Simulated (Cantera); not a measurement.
Predominance diagram of Li at 950 K against the partial pressures of O2 and F2 (log10, bar). Standard-state values (1 bar) from the NASA 1993 polynomials, evaluated with Cantera. Candidates: Li(l), LiF(s), Li2O(s). Only these pure phases compete in this equilibrium. Not in the tables: the peroxide.

**Question.** Which phase is stable at these pairs, and which metal-bearing vapour leads over it? (0, -24.6); (-5.4, -18.9); (-29.6, -13.2); (-29.6, -16.1); (-18.8, -30.3); (-18.8, -10.4); (-2.7, -24.6)

**Answer.** 
| log p(O2) | log p(F2) | phase | chief vapour | log p (bar) |
|---|---|---|---|---|
| 0 | -24.6 | LiF(s) | Li2F2 | -6.8 |
| -5.4 | -18.9 | LiF(s) | Li2F2 | -6.8 |
| -29.6 | -13.2 | LiF(s) | Li2F2 | -6.8 |
| -29.6 | -16.1 | LiF(s) | Li2F2 | -6.8 |
| -18.8 | -30.3 | LiF(s) | Li2F2 | -6.8 |
| -18.8 | -10.4 | LiF(s) | Li2F2 | -6.8 |
| -2.7 | -24.6 | LiF(s) | Li2F2 | -6.8 |
